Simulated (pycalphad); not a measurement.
Source of the numbers: pycalphad with the COST 507 light-alloy database (1999); pressure 1 atm. These are 1990s assessments: newer ones move some temperatures and phases. Diffusion is slow at the low end, where real alloys seldom reach equilibrium.

Molar enthalpy of Ti-1.71Nb (at.%) in equilibrium (SER reference):

```csv
T (K),H (kJ/mol),phases
2850,112.17,LIQUID
2650,102.93,LIQUID
2450,93.70,LIQUID
2250,84.47,LIQUID
2050,75.25,LIQUID
1950,70.64,LIQUID
1850,52.57,BCC_A2
1750,49.01,BCC_A2
1650,45.59,BCC_A2
1450,39.10,BCC_A2
1250,32.99,BCC_A2
1050,22.98,HCP_A3 + BCC_A2
850,16.24,HCP_A3
650,9.88,HCP_A3 + BCC_A2
```

Cooling from 1950 K to 1850 K, across the freezing range, releases 18.1 kJ/mol, or 371 J/g. The slope is 46 J/(mol K) in the liquid and 36 J/(mol K) just below the solidus, where it includes any heat of precipitation. Liquidus 1944 K, solidus 1943 K. Changes were sought between steps of 100 K, so a narrower field can be missed.

BCC_A2 is bcc; HCP_A3 is hcp.
